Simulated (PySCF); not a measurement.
Gas-phase reaction: 2 VOF₃ + 3 F₂ → 2 VF₅ + 2 FO

Computed with PySCF (xtb for GFN2) and rigid-rotor harmonic-oscillator thermochemistry at 1 bar. † marks an energy on the PBE0/def2-TZVP geometry and frequencies; other levels use their own. MP2 freezes the core. 6-31G* has spherical d functions here. Open shells (unrestricted): FO (multiplicity 2); the rest are closed-shell singlets. GFN2 has no spin-polarisation term. Spin-orbit splitting is ignored; it lowers the true energy and changes the entropy of FO. B3LYP is the form with VWN-RPA correlation. MP2 isn't extrapolated to the basis-set limit.

```json
[
 {"level": "B3LYP/6-31G*", "ΔH°(298 K), kJ": "-352"},
 {"level": "BLYP/def2-TZVP†", "ΔH°(298 K), kJ": "-333"},
 {"level": "GFN2-xTB", "ΔH°(298 K), kJ": "-379"},
 {"level": "HF/6-31G*", "ΔH°(298 K), kJ": "___"},
 {"level": "M06-2X/def2-TZVP†", "ΔH°(298 K), kJ": "___"},
 {"level": "MP2/def2-SVP†", "ΔH°(298 K), kJ": "-14"},
 {"level": "PBE/def2-TZVP†", "ΔH°(298 K), kJ": "___"},
 {"level": "LDA/def2-TZVP†", "ΔH°(298 K), kJ": "___"}
]
```

Problem. Complete the blanks.

Solution. 
- HF/6-31G*, ΔH°(298 K), kJ: -452
- M06-2X/def2-TZVP†, ΔH°(298 K), kJ: -300
- PBE/def2-TZVP†, ΔH°(298 K), kJ: -337
- LDA/def2-TZVP†, ΔH°(298 K), kJ: -371
